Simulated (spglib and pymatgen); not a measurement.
LiCuF₄ in P2₁/c

```cif
data_Cu2F8Li2
_chemical_formula_sum 'Li2 Cu2 F8'
_space_group_name_H-M_alt 'P21/c'
_space_group_IT_number 14
_space_group_name_Hall '-P 2ybc'
_cell_length_a 5.43005
_cell_length_b 4.77779
_cell_length_c 5.67487
_cell_angle_alpha 90.000
_cell_angle_beta 118.448
_cell_angle_gamma 90.000
loop_
_space_group_symop_operation_xyz
  'x, y, z'
  '-x, -y, -z'
  '-x, y+1/2, -z+1/2'
  'x, -y+1/2, z+1/2'
loop_
_atom_site_label
_atom_site_type_symbol
_atom_site_symmetry_multiplicity
_atom_site_Wyckoff_symbol
_atom_site_fract_x
_atom_site_fract_y
_atom_site_fract_z
_atom_site_occupancy
Li1 Li 2 d 0.50000 0.00000 0.50000 1
Cu1 Cu 2 a 0.00000 0.00000 0.00000 1
F1 F 4 e 0.14619 0.19549 0.30463 1
F2 F 4 e 0.32779 0.82144 0.13334 1
```

Task: Describe the stacking of atomic layers parallel to (110) and the surface mesh of an ideal cut.

Result: Surface mesh 5.675 Å × 7.233 Å, angle 111.0°, area 38.33 Å². The stacking repeats (up to a lateral shift) every 3.377 Å. Layers (atoms within 0.1 Å grouped), per mesh:

| layer | height (Å) | atoms | gap to next (Å) |
|---|---|---|---|
| 1 | 0.00 | F | 0.50 |
| 2 | 0.50 | F2 Cu Li | 0.50 |
| 3 | 1.01 | F | 0.65 |
| 4 | 1.66 | F | 0.37 |
| 5 | 2.03 | F | 0.17 |
| 6 | 2.19 | Cu Li | 0.17 |
| 7 | 2.36 | F | 0.37 |
| 8 | 2.73 | F | 0.65 |

The structure is the DFT-relaxed one (GGA, GGA+U or r2SCAN) of Materials Project entry mp-753257. By spglib and pymatgen, symprec 0.01 Å.
